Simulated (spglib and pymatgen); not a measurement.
This cell was written in a non-standard basis with a shifted origin.

```xyz
12
Lattice="-9.3416 -3.5200 5.4033 -10.3136 1.3878 6.9200 -15.9017 -2.4334 6.6932" Properties=species:S:1:pos:R:3 pbc="T T T"
Er   -17.4881    -0.6989     9.7439
Mo   -14.6666    -2.2728     7.6347
Mo   -22.1589    -2.4589    12.4455
Na   -19.3374    -4.0328    10.3364
O    -16.1559    -1.2698     7.8597
O    -22.0963    -0.8295    11.6684
O    -18.6333    -2.4377     8.5781
O     -5.5173    -0.3894     2.9790
O    -11.3545     0.0064     6.9372
O    -23.4561    -3.3561    11.5651
O    -24.6868    -1.0920    12.7811
O    -29.1803    -3.8657    15.1288
```

### Question
Determine the space group and list the independent atoms.

### Answer
Tetragonal, point group -4, Pearson symbol tI24; the primitive cell holds 12 atoms. Sites, in one of the equivalent choices of origin:

Space group I-4 (No. 82); a = b = 5.228 Å, c = 11.351 Å, α = β = γ = 90.00°

```csv
atom,site,symmetry,x,y,z
Na,2a,-4..,0.0000,0.0000,0.0000
Er,2c,-4..,0.0000,0.5000,0.2500
Mo,2b,-4..,0.0000,0.0000,0.5000
Mo,2d,-4..,0.5000,0.0000,0.2500
O,8g,1,0.2544,0.3540,0.0900
O,8g,1,0.3362,0.2472,0.3316
```

Coordinates from mp-1221047 of the Materials Project (computed, not measured). (spglib and pymatgen; tolerance 0.01 Å.)
